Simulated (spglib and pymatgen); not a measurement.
**TbCo3B2 in P6/mmm**

Space group P6/mmm (No. 191); a = b = 5.037 Å, c = 2.929 Å, α = β = 90.00°, γ = 120.00°

```json
[
 {"atom": "Tb", "site": "1a", "symmetry": "6/mmm", "x": "0.0000", "y": "0.0000", "z": "0.0000"},
 {"atom": "Co", "site": "3g", "symmetry": "mmm", "x": "0.5000", "y": "0.5000", "z": "0.5000"},
 {"atom": "B", "site": "2c", "symmetry": "-6m2", "x": "0.3333", "y": "0.6667", "z": "0.0000"}
]
```

Question: Expand the sites to the full conventional cell.

Answer: 6 atoms, in fractional coordinates:

| atom | x | y | z |
|---|---|---|---|
| Tb | 0.0000 | 0.0000 | 0.0000 |
| Co | 0.0000 | 0.5000 | 0.5000 |
| Co | 0.5000 | 0.0000 | 0.5000 |
| Co | 0.5000 | 0.5000 | 0.5000 |
| B | 0.3333 | 0.6667 | 0.0000 |
| B | 0.6667 | 0.3333 | 0.0000 |

The structure is the DFT-relaxed one (GGA, GGA+U or r2SCAN) of Materials Project entry mp-3040. (spglib and pymatgen; tolerance 0.01 Å.)
